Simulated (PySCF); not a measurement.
C2H2BFO2, SMILES FB1C(=O)CO1. Atoms are numbered in the order given.

```xyz
8

O      1.2125    -1.6956     0.0000
C      0.3886    -0.8281     0.0000
C     -1.1658    -0.8458     0.0000
O     -1.2068     0.6190     0.0000
B      0.1443     0.7826     0.0000
F      0.7964     1.9182     0.0000
H     -1.6360    -1.2601    -0.9059
H     -1.6360    -1.2601     0.9059
```

Coordinates come from a B3LYP-D3(BJ)/def2-SVP optimisation. The structure was generated by enumeration, and PubChem lists no compound with its InChIKey, so it may never have been made.

Two levels are set side by side: PBE/pcSseg-1 (PySCF) and KT2/pcSseg-1 (PySCF). GIAO shifts against BF3 (¹¹B), CFCl3 (¹⁹F), H2O (¹⁷O), TMS (¹H), TMS (¹³C) at the same level; non-relativistic, no solvent, atoms listed together averaged. Differences are taken from unrounded values.

```tsv
quantity	PBE
δ(¹⁷O) of O1 (ppm)	823.2
δ(¹³C) of C2 (ppm)	230.9
δ(¹³C) of C3 (ppm)	89.7
δ(¹⁷O) of O4 (ppm)	238.2
δ(¹¹B) of B5 (ppm)	13.7
δ(¹⁹F) of F6 (ppm)	-108.7
δ(¹H) of H7, H8 (ppm)	4.85
```

**Question.** These are the PBE values. What does KT2 give? (Estimate from the structure and the level; the computed values follow.)

**Answer.** 
```
quantity                  KT2  PBE minus KT2
---------------------  ------  -------------
δ(¹⁷O) of O1 (ppm)      756.0           67.1
δ(¹³C) of C2 (ppm)      215.2           15.7
δ(¹³C) of C3 (ppm)       85.8            3.9
δ(¹⁷O) of O4 (ppm)      225.8           12.5
δ(¹¹B) of B5 (ppm)       12.7            1.0
δ(¹⁹F) of F6 (ppm)     -121.7           13.0
δ(¹H) of H7, H8 (ppm)    4.78           0.07
```

Rough cost on one machine, each run with all the roots and properties that it gave: KT2 against PBE within a factor of 2.
